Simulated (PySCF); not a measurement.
Gas-phase reaction: 2 HCN + 6 H + C4H10 (isobutane) → 2 (CH3)3N

Method: PySCF energies plus ideal-gas RRHO corrections (1 bar). † marks an energy on the PBE0/def2-TZVP geometry and frequencies; other levels use their own. MP2 and CCSD(T) freeze the core. 6-31G* has spherical d functions here. Open shells (unrestricted): H (multiplicity 2); the rest are closed-shell singlets. B3LYP is the form with VWN-RPA correlation. MP2 isn't extrapolated to the basis-set limit; its ΔH°(298 K) is -1332.2 kJ in def2-SVP and -1394.9 kJ in def2-TZVPP. CCSD(T) isn't extrapolated to the basis-set limit. The harmonic model lacks anharmonicity and excited electronic states, which grow with temperature; levels with a mode under 35 cm⁻¹ are left out. Internal rotation in C4H10 (isobutane), (CH3)3N is treated as a harmonic vibration of one conformer, which makes the entropy rough.

ΔH° and ΔS° at 298 K: B3LYP/6-31G* -1532 kJ, -809 J/K; B3LYP/def2-TZVP† -1481 kJ, -808 J/K; CCSD(T)/def2-SVP† -1408 kJ, -808 J/K; MP2/def2-TZVPP† -1395 kJ, -808 J/K.

**Question.** With the heat capacities included, give log10 K (1 bar) at 1200, 1400, 1600, 2000, 2500 K from B3LYP/6-31G*, B3LYP/def2-TZVP†, CCSD(T)/def2-SVP†, MP2/def2-TZVPP†.

**Answer.** 
| T (K) | B3LYP/6-31G* | B3LYP/def2-TZVP† | CCSD(T)/def2-SVP† | MP2/def2-TZVPP† |
|---|---|---|---|---|
| 1200 | 21.6 | 19.5 | 16.4 | 15.8 |
| 1400 | 11.8 | 10.0 | 7.3 | 6.8 |
| 1600 | 4.4 | 2.9 | 0.5 | 0.1 |
| 2000 | -5.9 | -7.1 | -9.0 | -9.4 |
| 2500 | -14.2 | -15.1 | -16.6 | -16.9 |
